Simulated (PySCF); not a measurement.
Gas-phase reaction: Ga2H6 + 2 HF → 2 GaF + 4 H2

Computed with PySCF and rigid-rotor harmonic-oscillator thermochemistry at 1 bar. † marks an energy on the PBE0/def2-TZVP geometry and frequencies; other levels use their own. 6-31G* has spherical d functions here. All species are closed-shell singlets. B3LYP is the form with VWN-RPA correlation. Ga: all electrons, no relativistic terms. Ga2H6: computed as isolated molecules; such fragments, hydroxides, amides, oligomers or adducts are transient or little studied in the gas.

```
level             ΔH°(298 K), kJ
----------------  --------------
B3LYP/6-31G*                -250
B3LYP/def2-TZVP†            -162
PBE/def2-TZVP†                 ?
PBE0/def2-QZVP†                ?
LDA/def2-TZVP†                 5
```

### Question
What belongs in the gaps?

### Answer

- PBE/def2-TZVP†, ΔH°(298 K), kJ: -118
- PBE0/def2-QZVP†, ΔH°(298 K), kJ: -59
